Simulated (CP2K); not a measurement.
The C K edge of aminoketene was computed by TDDFT (CP2K XAS_TDP, aug-cc-pVDZ, TDA) at these levels: PBE, PBEh(45%) and PBEh(45%) + GW2X. The first three lines of C2 (bonded to C, N and H) with a strength over 0.0015, energy in eV and strength:

```
run           first          second           third
  1  288.29 (0.002)  289.55 (0.040)  290.78 (0.004)
  2  282.46 (0.002)  283.71 (0.041)  284.95 (0.004)
  3  270.54 (0.013)  270.79 (0.002)  270.87 (0.004)
```

Question: Which run is which?

Run 1: PBEh(45%) + GW2X (45 % exact exchange). Run 2: PBEh(45%) (45 % exact exchange). Run 3: PBE (0 % exact exchange). Self-interaction lifts the core level, so the uncorrected lines rise with the share of exact exchange. The GW2X run keeps the spacings of its parent: 1.26 eV between the first two lines in run 1, 1.25 eV in run 2. Its shift is +5.83 eV, since the Kohn–Sham level at this share of exchange lies that far above the quasiparticle level.

Wall times in the study that this comes from, which may hold more runs than are used here (CP2K, core-level spectrum, C2H3NO, 7 atoms, basis aug-cc-pVDZ), all on 2 threads of Arm Neoverse V1, shared host:

| level | runs | wall time |
| --- | --- | --- |
| PBEh(45%), all-electron | 2 | 18 to 55 s each |
| PBE, all-electron | 1 | 38 s |

[Banner, clock and machine lines of the logs are left out without a mark of their own.]

[Logs are printed without paths, hosts, clocks, repeated set-up lines and the standing remarks that a program may print on its own settings, such as how far it seeks lower states.]

[Hosts, paths, dates, database ids (printed as entryN), source tags and the programs' standing remarks are cut or masked in the printed files.]
